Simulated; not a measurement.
# The stack of 2H-MoSSe under 2H-WSSe, shifted by two thirds of the diagonal under a gate

Aim: charge, voltage and capacitance of the stack of 2H-MoSSe under 2H-WSSe, shifted by two thirds of the diagonal in a field-effect set-up.

Calculated with an electronic-structure code; plane-wave DFT, PBE-D3(BJ), built-in PAW.

### 1. Starting point

The cell holds 6 atoms: 2 Se, 1 Mo, 2 S and 1 W. Cell: a = 3.250 Å, b = 3.250 Å, c = 51.048 Å, α = 90.0°, β = 90.0°, γ = 120.0°. Regions: layer 1: 2H-MoSSe, 3 atoms (1 Se, 1 Mo and 1 S); layer 2: 2H-WSSe, 3 atoms (1 Se, 1 W and 1 S). Vacuum lies along c.

Structure file:

```cif
data_structure
_symmetry_space_group_name_H-M 'P 1'
_symmetry_Int_Tables_number 1
_cell_length_a 3.2500
_cell_length_b 3.2500
_cell_length_c 51.0479
_cell_angle_alpha 90.000
_cell_angle_beta 90.000
_cell_angle_gamma 120.000
_cell_volume 466.96
loop_
_atom_site_label
_atom_site_type_symbol
_atom_site_fract_x
_atom_site_fract_y
_atom_site_fract_z
_atom_site_occupancy
Se1 Se 0.33333 0.66667 0.40158 1
Mo2 Mo 0.00000 0.00000 0.43701 1
S3 S 0.33333 0.66667 0.46805 1
Se4 Se 0.00000 0.00000 0.52780 1
W5 W 0.66667 0.33333 0.56523 1
S6 S 0.00000 0.00000 0.59842 1
```

### 2. Relaxing the slab

The starting cell is a guess, so the in-plane lattice and the atoms are relaxed first, with the slab cut off from its images along the normal.

Contents of input.yaml:

```yaml
crystal:
  lattice:
    - [3.25, 0.0, 0.0]
    - [-1.625, 2.8145825623, 0.0]
    - [0.0, 0.0, 51.0478841844]
  atoms:
    - { symbol: Se, position: [0.3333333333, 0.6666666667, 0.4015837351] }
    - { symbol: Mo, position: [0.0, 0.0, 0.4370097962] }
    - { symbol: S, position: [0.3333333333, 0.6666666667, 0.4680521389] }
    - { symbol: Se, position: [0.0, 0.0, 0.5277999629] }
    - { symbol: W, position: [0.6666666667, 0.3333333333, 0.5652299164] }
    - { symbol: S, position: [0.0, 0.0, 0.5984162649] }
  periodic: [true, true, false]
kpoints:
  mp_grid: { grid: [12, 12, 1] }
hamiltonian:
  xc: pbe
  dispersion: d3bj
scf:
  occupations: { method: fermi_dirac, width: 0.05 }
  convergence: { dr2_threshold: 1.0e-09 }
relax:
  f_tol: 0.004
  max_steps: 90
  cell: {}
output:
  write_potential: true
  write_density: true
  volumetric_format: npy
```

On the command line:

```
dft run input.yaml --threads 4 --pin off --max-ram 12288MiB --backend cpu --events-out ev --progress --plain --runs-dir out
```

Numbers of over 12 decimals in the logs are rounded to 6 here.

The log of the run:

```text
Warning: relax.cell: scf.convergence.dr2_threshold = 1e-9 eV is looser than the 1.49284308522e-10 eV advised for a relaxation that steers and ends on the stress (1e-10 eV for each atom of the cell: 6, times the square of relax.cell.stress_2d_tol = 0.05 N/m over 20.0 Å (the atoms' height at the walk's start and 5 Å past either face), 2.494e-2 GPa, over a crystal's default 0.05). What an SCF threshold leaves in a stress goes as its square root, and in the free energy as the threshold itself, and one threshold admits the most on a small cell: [figures from the program's tests cut] Set scf.convergence.dr2_threshold to 1.49284308522e-10 eV or tighter. [rest of the remark cut]
Engine: dft, aarch64-unknown-linux-gnu
Pseudopotentials: kind: paw
Pseudopotential: Se, paw, valence charge 16, recommended cutoff 420 eV (normal), Se.paw
Pseudopotential: Mo, paw, valence charge 14, recommended cutoff 420 eV (normal), Mo.paw
Pseudopotential: S, paw, valence charge 6, recommended cutoff 420 eV (normal), S.paw
Pseudopotential: W, paw, valence charge 14, recommended cutoff 420 eV (normal), W.paw
Functional definition: PBE
  parameter kappa = 0.804
  parameter beta = 0.066725
  exchange = pbe_x(kappa = kappa, mu = beta*pi^2/3)
  correlation = pbe_c(beta = beta)
Crystal: 6 atoms, lattice volume = 466.955 Å³
Basis set: ecut = 420 eV, 9315 PW (Γ), exchange–correlation on 48×48×720 points (8 copies of the dense FFT grid, shifted against one another)
Bands: 44, of which v1, the nominal top of the filled ones, is band 36 counted from 1 (35 counted from 0)
Symmetry: 6 space group operations
Space group: P3m1 (ITA 156), of the structure as read, at distance tolerance 7.8e-5 Å
k-points: 19 of 144 (time reversal used)
Non-local potential: Se, projectors of the file, l = 0: 2, l = 1: 2, l = 2: 3, l = 3: 1
Non-local potential: Mo, projectors of the file, l = 0: 3, l = 1: 2, l = 2: 2, l = 3: 1
Non-local potential: S, projectors of the file, l = 0: 2, l = 1: 2, l = 2: 2
Non-local potential: W, projectors of the file, l = 0: 3, l = 1: 2, l = 2: 2, l = 3: 1
PAW form: soft (Blöchl's): semilocal exchange-correlation on the pseudo side does not see the compensation charge
PAW one-centre angular grid: Se, 590 points (default); XC on 64 Gauss nodes
PAW one-centre angular grid: Mo, 590 points (default); XC on 64 Gauss nodes
PAW one-centre angular grid: S, 110 points (default); XC on 64 Gauss nodes
PAW one-centre angular grid: W, 590 points (default); XC on 64 Gauss nodes
Initial density: superposition of atomic densities (neutral atoms: chi_scale 0, normalization atom), corrected by the library's trained network
Initial wavefunctions: pseudopotential atomic-orbital guess
Functional: x = pbe(κ = 0.804, μ = 0.219515), c = pbe(β = 0.066725)
SCF iter   1: F=—  HF=-28089.105797 eV  |F-HF|=—  |Δ(HF+E_count)|=         —  Δρ=3.45e-3  dr2=2.59e-1  ethr=1.77e-3  ⟨swp⟩=14.6  Hψ=5066  notcnv=0
preconditioner: auto → Resta (q_TF=auto, 1.998 Å⁻¹)  ε∞=2.8  [insulator: Δε(μ)=0.948 eV  Ē_g=7.662 eV  σ=0.050 eV  W_gap=1.00  n_scr=32 (ndim 8)  ℏωp=10.3 eV  f_vac=0.731  D(μ)=0.00/eV (n_scr^D=0)  ε∞_Penn≈2.8  vacuum switching on, ρ_ref=4.3e-3 e/Å³]
SCF iter   2: F=—  HF=-28089.124146 eV  |F-HF|=—  |Δ(HF+E_count)|=   1.83e-2  Δρ=3.87e-3  dr2=5.53e-1  ethr=3.59e-4  ⟨swp⟩=4.2  Hψ=1770  notcnv=0  defer=24
SCF iter   3: F=—  HF=-28089.083420 eV  |F-HF|=—  |Δ(HF+E_count)|=   4.07e-2  Δρ=1.47e-3  dr2=1.33e-2  ethr=3.59e-4  ⟨swp⟩=2.9  Hψ=1177  notcnv=0  defer=24
SCF iter   4: F=—  HF=-28089.085319 eV  |F-HF|=—  |Δ(HF+E_count)|=   1.90e-3  Δρ=6.22e-4  dr2=4.69e-3  ethr=1.85e-5  ⟨swp⟩=3.1  Hψ=1703  notcnv=0  defer=23
SCF iter   5: F=—  HF=-28089.085228 eV  |F-HF|=—  |Δ(HF+E_count)|=   9.06e-5  Δρ=3.11e-4  dr2=2.17e-3  ethr=6.51e-6  ⟨swp⟩=2.7  Hψ=1091  notcnv=0  defer=23
SCF iter   6: F=—  HF=-28089.085206 eV  |F-HF|=—  |Δ(HF+E_count)|=   2.21e-5  Δρ=1.93e-4  dr2=6.01e-4  ethr=3.01e-6  ⟨swp⟩=2.6  Hψ=1027  notcnv=0  defer=23
SCF iter   7: F=—  HF=-28089.085192 eV  |F-HF|=—  |Δ(HF+E_count)|=   1.37e-5  Δρ=8.22e-5  dr2=4.24e-5  ethr=8.35e-7  ⟨swp⟩=3.0  Hψ=1214  notcnv=0  defer=23
SCF iter   8: F=—  HF=-28089.085099 eV  |F-HF|=—  |Δ(HF+E_count)|=   9.34e-5  Δρ=3.92e-5  dr2=9.37e-6  ethr=5.88e-8  ⟨swp⟩=3.2  Hψ=1729  notcnv=0  defer=23
SCF iter   9: F=—  HF=-28089.085105 eV  |F-HF|=—  |Δ(HF+E_count)|=   5.59e-6  Δρ=3.10e-5  dr2=1.33e-5  ethr=1.30e-8  ⟨swp⟩=3.4  Hψ=1650  notcnv=0  defer=23
SCF iter  10: F=—  HF=-28089.085103 eV  |F-HF|=—  |Δ(HF+E_count)|=   1.12e-6  Δρ=5.19e-6  dr2=1.93e-7  ethr=1.30e-8  ⟨swp⟩=2.5  Hψ=1168  notcnv=0  defer=23
SCF iter  11: F=—  HF=-28089.084968 eV  |F-HF|=—  |Δ(HF+E_count)|=   1.36e-4  Δρ=3.56e-6  dr2=5.73e-8  ethr=2.69e-10  ⟨swp⟩=3.7  Hψ=1880  notcnv=0  defer=23
SCF iter  12: F=—  HF=-28089.084968 eV  |F-HF|=—  |Δ(HF+E_count)|=   9.76e-8  Δρ=1.00e-6  dr2=2.11e-8  ethr=7.96e-11  ⟨swp⟩=3.0  Hψ=1681  notcnv=0  defer=23
SCF iter  13: F=—  HF=-28089.084968 eV  |F-HF|=—  |Δ(HF+E_count)|=   7.18e-9  Δρ=3.73e-7  dr2=3.95e-9  ethr=2.93e-11  ⟨swp⟩=2.9  Hψ=1226  notcnv=0  defer=23
SCF iter  14: F=—  HF=-28089.084968 eV  |F-HF|=—  |Δ(HF+E_count)|=  9.39e-10  Δρ=3.65e-7  dr2=3.01e-9  ethr=1.39e-12  ⟨swp⟩=12.8  Hψ=6261  notcnv=0
SCF iter  15: F=-28089.084968 eV  HF=-28089.084968 eV  |F-HF|=2.76e-10  |Δ(HF+E_count)|=  1.09e-10  Δρ=1.66e-7  dr2=6.76e-10  ethr=1.39e-12  ⟨swp⟩=8.8  Hψ=5143  notcnv=0
SCF 1 converged in 15 iterations: F = -28089.084968 eV  dr2 = 6.76e-10
  greatest PAW one-centre occupation: 1.000 electrons in one spin orbital (limit 2), on the Se atom at site 0 (counted from 0), in its partial waves of l = 2
relax step   1: F+E_penalty+E_count = -28089.08496769 eV  Δ(F+E_penalty+E_count) = +0.000e0 eV  max|allowed force component| = 2.680e0 eV/Å  Δτ_max = 0.0000 Å  P = -10.723 N/m  Ω = 466.955 Å³  fix = [c, alpha, beta]  reactions: c +0.000 N/m  (15 SCF iters, accepted)
Crystal: 6 atoms, lattice volume = 461.692 Å³
Basis set: ecut = 420 eV, 9219 PW (Γ), exchange–correlation on 48×48×720 points (8 copies of the dense FFT grid, shifted against one another)
Initial density: handed on by an earlier stage of this run
Initial wavefunctions: those handed on with the density
iter 1 solved again at ethr=3.92e-4 eV; its pass at ethr=3.10e-3 eV (dr2=2.82e-1 eV) is discarded
SCF iter   1: F=—  HF=-28089.771129 eV  |F-HF|=—  |Δ(HF+E_count)|=         —  Δρ=5.84e-3  dr2=2.90e-1  ethr=3.92e-4  ⟨swp⟩=2.1  Hψ=5379  notcnv=0
[...]
SCF iter  10: F=—  HF=-28089.759875 eV  |F-HF|=—  |Δ(HF+E_count)|=   1.34e-7  Δρ=6.56e-6  dr2=4.31e-7  ethr=9.52e-9  ⟨swp⟩=2.9  Hψ=1327  notcnv=0  defer=23
SCF iter  11: F=—  HF=-28089.759744 eV  |F-HF|=—  |Δ(HF+E_count)|=   1.31e-4  Δρ=3.04e-6  dr2=4.26e-8  ethr=5.99e-10  ⟨swp⟩=3.1  Hψ=1729  notcnv=0  defer=23
SCF iter  12: F=—  HF=-28089.759744 eV  |F-HF|=—  |Δ(HF+E_count)|=   7.31e-8  Δρ=1.20e-6  dr2=2.52e-8  ethr=5.91e-11  ⟨swp⟩=3.5  Hψ=1826  notcnv=0  defer=23
SCF iter  13: F=—  HF=-28089.759744 eV  |F-HF|=—  |Δ(HF+E_count)|=   1.20e-8  Δρ=5.18e-7  dr2=7.22e-9  ethr=3.50e-11  ⟨swp⟩=3.4  Hψ=1515  notcnv=0  defer=23
SCF iter  14: F=-28089.759744 eV  HF=-28089.759744 eV  |F-HF|=7.20e-10  |Δ(HF+E_count)|=  1.49e-10  Δρ=1.81e-7  dr2=4.09e-10  ethr=1.39e-12  ⟨swp⟩=11.9  Hψ=7300  notcnv=0
SCF 3 converged in 14 iterations: F = -28089.759744 eV  dr2 = 4.09e-10
relax step   3: F+E_penalty+E_count = -28089.75974392 eV  Δ(F+E_penalty+E_count) = -3.773e-2 eV  max|allowed force component| = 1.218e-1 eV/Å  Δτ_max = 0.1943 Å  P = +0.511 N/m  Ω = 455.950 Å³  energy of the carried Pulay correction = +3.596e-4 eV  fix = [c, alpha, beta]  reactions: c +0.000 N/m  (14 SCF iters, accepted)
[...]
relax step   4: F+E_penalty+E_count = -28089.76135821 eV  Δ(F+E_penalty+E_count) = -1.614e-3 eV  max|allowed force component| = 2.155e-2 eV/Å  Δτ_max = 0.0392 Å  P = -0.103 N/m  Ω = 458.196 Å³  energy of the carried Pulay correction = +2.855e-4 eV  fix = [c, alpha, beta]  reactions: c -0.000 N/m  (11 SCF iters, accepted)
[...]
relax step   5: F+E_penalty+E_count = -28089.76157867 eV  Δ(F+E_penalty+E_count) = -2.205e-4 eV  max|allowed force component| = 7.096e-3 eV/Å  Δτ_max = 0.0099 Å  P = +0.003 N/m  Ω = 457.922 Å³  energy of the carried Pulay correction = +2.945e-4 eV  fix = [c, alpha, beta]  reactions: c +0.000 N/m  (10 SCF iters, accepted)
[...]
relax step   6: F+E_penalty+E_count = -28089.76160662 eV  Δ(F+E_penalty+E_count) = -2.795e-5 eV  max|allowed force component| = 1.250e-3 eV/Å  Δτ_max = 0.0056 Å  P = -0.002 N/m  Ω = 457.970 Å³  energy of the carried Pulay correction = +2.929e-4 eV  fix = [c, alpha, beta]  reactions: c -0.000 N/m  (10 SCF iters, accepted)
Initial wavefunctions: pseudopotential atomic-orbital guess (no wavefunctions were taken with the density)
iter 1 solved again at ethr=8.75e-8 eV; its pass at ethr=3.10e-3 eV (dr2=6.30e-5 eV) is discarded
SCF iter   1: F=—  HF=-28089.761362 eV  |F-HF|=—  |Δ(HF+E_count)|=         —  Δρ=1.46e-5  dr2=1.42e-7  ethr=8.75e-8  ⟨swp⟩=6.7  Hψ=9746  notcnv=0
preconditioner: auto → Resta (q_TF=auto, 2.004 Å⁻¹)  ε∞=2.6  [insulator: Δε(μ)=0.693 eV  Ē_g=8.261 eV  σ=0.050 eV  W_gap=1.00  n_scr=32 (ndim 8)  ℏωp=10.4 eV  f_vac=0.742  D(μ)=0.00/eV (n_scr^D=0)  ε∞_Penn≈2.6  vacuum switching on, ρ_ref=4.9e-3 e/Å³]
SCF iter   2: F=—  HF=-28089.761271 eV  |F-HF|=—  |Δ(HF+E_count)|=   9.04e-5  Δρ=7.47e-6  dr2=3.72e-8  ethr=1.97e-10  ⟨swp⟩=4.7  Hψ=2498  notcnv=0
SCF iter   3: F=—  HF=-28089.761272 eV  |F-HF|=—  |Δ(HF+E_count)|=   2.79e-8  Δρ=1.42e-6  dr2=2.33e-8  ethr=5.16e-11  ⟨swp⟩=2.9  Hψ=1661  notcnv=0
SCF iter   4: F=—  HF=-28089.761272 eV  |F-HF|=—  |Δ(HF+E_count)|=  3.71e-10  Δρ=8.11e-7  dr2=1.51e-8  ethr=3.23e-11  ⟨swp⟩=3.0  Hψ=1383  notcnv=0
SCF iter   5: F=—  HF=-28089.761272 eV  |F-HF|=—  |Δ(HF+E_count)|=  5.82e-10  Δρ=3.69e-7  dr2=2.16e-9  ethr=2.10e-11  ⟨swp⟩=2.0  Hψ=1140  notcnv=0
SCF iter   6: F=-28089.761272 eV  HF=-28089.761272 eV  |F-HF|=2.55e-11  |Δ(HF+E_count)|=  1.93e-10  Δρ=1.32e-7  dr2=1.89e-10  ethr=1.39e-12  ⟨swp⟩=16.4  Hψ=6847  notcnv=0
SCF 7 converged in 6 iterations: F = -28089.761272 eV  dr2 = 1.89e-10
relax step   7: F+E_penalty+E_count = -28089.76127151 eV  Δ(F+E_penalty+E_count) = +3.351e-4 eV  max|allowed force component| = 1.307e-3 eV/Å  Δτ_max = 0.0000 Å  P = +0.002 N/m  Ω = 457.970 Å³  fix = [c, alpha, beta]  reactions: c +0.000 N/m  stress off target by 1.52e-3 N/m on what of the cell is left free  SCF on the basis re-selected at this cell (its energy is not comparable with the rows above)  (6 SCF iters)
basis re-selected at this cell: Δ(F+E_penalty+E_count) = +3.351e-4 eV, ΔP = +0.004 N/m vs the last step (what re-selecting the basis moved, of the pressure what is left beyond the Pulay correction that the steps carried, after the strain that the cell walked since its last selection, with what the two solves' SCF thresholds leave and, on support functions, any second-order correction that the steps lacked; it is no m [...]
WARN: The output density's exchange-correlation potential varies sharply where the density is thin. Do not read a vacuum level from v_tot or v_xc, or from such a field of the output density. On a cell that repeats whose density bears no net charge and no dipole along the vacuum's axis use v_es (v_loc + v_h of the components); under efield.dipole_correction with no amplitude use v_es + v_field, which holds any externa [...]
SCF converged after 6 iterations
Free energy (F): -28089.761272 eV
Harris-Foulkes:  -28089.761272 eV  (|F-HF|=2.55e-11)
Internal energy: -28089.761229 eV  (E = F + TS)
E sigma→0 (E₀):  -28089.761250 eV
Entropy (-TS):   -0.000043 eV (-0.007 meV/atom)
Fermi energy:    -4.661187 eV
--- Per-component energies (eV) ---
  E_band       = -2239.147210
  E_kinetic    = 1346.411126
  E_local      = -472125.042963  (includes V_loc(G=0)·N_el)
  E_nonlocal   = -990.785190
  E_hartree    = 235106.823656
  E_xc         = -855.347491
  E_vxc        = -842.171317  (∫ρ·V_xc dr)
  E_paw        = -16787.052843  (= ΣΔE_a)
  E_vpaw       = 158.792338  (= ΣTr[D̂ρ^β])
  E_aug_tail   = -0.001218  (compensation charges beyond the density's cutoff)
  E_ewald      = 226217.571818
  E_disp       = -2.338123  (pairwise vdW)
  E_smearing   = -0.000043  (= −TS)
  E_closure    = 0.000000  (closes the sum)
  Σ components = -28089.761272   (vs F -28089.761272, Δ=0.00e0)
--- Forces (eV/Å), atoms counted from 1 ---
  atom   1  Se     0.00000000     0.00000000     0.00116230
  atom   2  Mo     0.00000000     0.00000000    -0.00024907
  atom   3  S      0.00000000     0.00000000    -0.00105293
  atom   4  Se     0.00000000     0.00000000    -0.00130755
  atom   5  W      0.00000000    -0.00000000     0.00090334
  atom   6  S     -0.00000000    -0.00000000     0.00054246
  max |Σ_I F_I| component: 1.46e-6 eV/Å
--- 2D stress c σ (N/m, compression-positive) ---
        0.001524       0.000000       0.000000
        0.000000       0.001524       0.000000
        0.000000       0.000000       0.000000
  P = ½ c Tr σ = 0.0015 N/m
--- Band table (eV; the first three rows and the last of 19) ---
  k-point 0: bands = [... 32 lower, -6.2833, -6.2833, -5.7704, -4.9829, -3.0960, -3.0960, -2.7390, -2.7390, ... 4 higher]
  k-point 1: bands = [... 32 lower, -6.4396, -6.3953, -5.7502, -5.0997, -3.2526, -3.1018, -3.0218, -2.7912, ... 4 higher]
  k-point 2: bands = [... 32 lower, -6.7116, -6.5867, -6.0018, -5.4385, -3.7828, -3.3029, -3.2611, -2.6280, ... 4 higher]
  k-point 18: bands = [... 32 lower, -8.1384, -7.4181, -5.9560, -5.0523, -4.2896, -3.2621, -3.1673, -2.6648, ... 4 higher]
  the weakly bound empty levels are not read free of the cell's end (no_gap_told)
--- Relaxed structure (6 steps of the walk, 6 accepted, 1 SCFs on fresh bases) ---
  F+E_penalty+E_count = -28089.76127151 eV   max|allowed force component| = 1.307e-3 eV/Å   (the final SCF, on the basis selected at the relaxed cell)
  cell:  # Å, volume = 457.9701 Å³
    - [3.218581, 0, 0]
    - [-1.609290, 2.787373, 0]
    - [0, 0, 51.0478841844]
  atoms:
    - { symbol: Se, position: [0.333333, 0.666667, 0.406375] }
    - { symbol: Mo, position: [-1.2335811384544452e-17, -1.850371707924006e-17, 0.439829] }
    - { symbol: S, position: [0.333333, 0.666667, 0.469814] }
    - { symbol: Se, position: [-1.2335811384544452e-17, -1.850371707924006e-17, 0.528203] }
    - { symbol: W, position: [0.666667, 0.333333, 0.561815] }
    - { symbol: S, position: [-1.2335811384544452e-17, -1.850371707924006e-17, 0.592057] }
```

The job ended after 91 s (4 threads of Arm Neoverse V1, shared host; peak memory 1 GiB; 5.9 min of CPU time).

Relaxation path:

| step | energy less that of the first step (eV) | largest force component (eV/Å) | volume (Å³) |
| --- | --- | --- | --- |
| 1 | 0.0000 | 2.6805 | 466.96 |
| 2 | -0.6371 | 0.8468 | 461.69 |
| 3 | -0.6748 | 0.1218 | 455.95 |
| 4 | -0.6764 | 0.0215 | 458.20 |
| 5 | -0.6766 | 0.0071 | 457.92 |
| 6 | -0.6766 | 0.0013 | 457.97 |
| 7* | -0.6763 | 0.0013 | 457.97 |

Relaxation steps marked * repeat the geometry before them on a plane-wave basis chosen anew for their cell, so energy and pressure can jump there.

Forces are held to the 6 operations that the run works with; a distortion that breaks them can't arise in this run.

| cell as run | before | after | change |
| --- | --- | --- | --- |
| a (Å) | 3.250 | 3.219 | -1.0 % |
| b (Å) | 3.250 | 3.219 | -1.0 % |

The atoms that moved most (Å, along periodic axes as changes of fractional coordinates times the final cell, across vacuum about the mean position):

| atom | dx | dy | dz | length |
| --- | --- | --- | --- | --- |
| S6 | 0.000 | 0.000 | -0.325 | 0.325 |
| Se1 | 0.000 | 0.000 | 0.245 | 0.245 |
| W5 | 0.000 | 0.000 | -0.174 | 0.174 |
| Mo2 | 0.000 | 0.000 | 0.144 | 0.144 |
| S3 | 0.000 | 0.000 | 0.090 | 0.090 |
| Se4 | 0.000 | 0.000 | 0.021 | 0.021 |

Final coordinates:

```xyz
6
Lattice="3.2186 0.0000 0.0000 -1.6093 2.7874 0.0000 0.0000 0.0000 51.0479" Properties=species:S:1:pos:R:3
Se    0.0000    1.8582   20.7446
Mo    0.0000    0.0000   22.4523
S     0.0000    1.8582   23.9830
Se    0.0000    0.0000   26.9636
W     1.6093    0.9291   28.6794
S     0.0000    0.0000   30.2232
```

The lattice constant a goes from 3.250 to 3.219 Å.

(Continued in part 2 of 3.)

[Logs are printed without paths, hosts, clocks, repeated set-up lines and the standing remarks that a program may print on its own settings, such as how far it seeks lower states.]

[Hosts, paths, dates, database ids (printed as entryN), source tags and the programs' standing remarks are cut or masked in the printed files.]

[Maps of the electrostatic potential energy from the program leave out the sawtooth potential of an applied field or a dipole correction, so their vacuum need not be flat; planar profiles and work functions include it.]
